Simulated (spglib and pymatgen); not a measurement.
# LaSn2Rh in Cmcm

Space group Cmcm (No. 63); a = 4.656 Å, b = 17.251 Å, c = 9.705 Å, α = 90.00°, β = 90.00°, γ = 90.00°

```
atom  site  symmetry       x       y       z
----  ----  --------  ------  ------  ------
La      4a     2/m..  0.0000  0.0000  0.0000
La      4c       m2m  0.0000  0.2046  0.7500
Sn      4c       m2m  0.0000  0.5912  0.2500
Sn      4c       m2m  0.0000  0.4264  0.2500
Sn      8f       m..  0.0000  0.1979  0.0895
Rh      8f       m..  0.0000  0.3531  0.0039
```

**Question.** Decompose the zone-centre vibrations into irreducible representations and say which are IR or Raman active.

**Answer.** Point group mmm, 16 atoms in the primitive cell, 48 modes. Γ = 7Ag + 5B1g + 2B2g + 7B3g + 3Au + 9B1u + 9B2u + 6B3u. Acoustic: B1u + B2u + B3u. IR active: 8B1u + 8B2u + 5B3u. Raman active: 7Ag + 5B1g + 2B2g + 7B3g. Silent: 3Au. (Labels as in phonopy's character tables, standard setting.)

The structure is the DFT-relaxed one (GGA, GGA+U or r2SCAN) of Materials Project entry mp-17370. By spglib and pymatgen, symprec 0.01 Å.
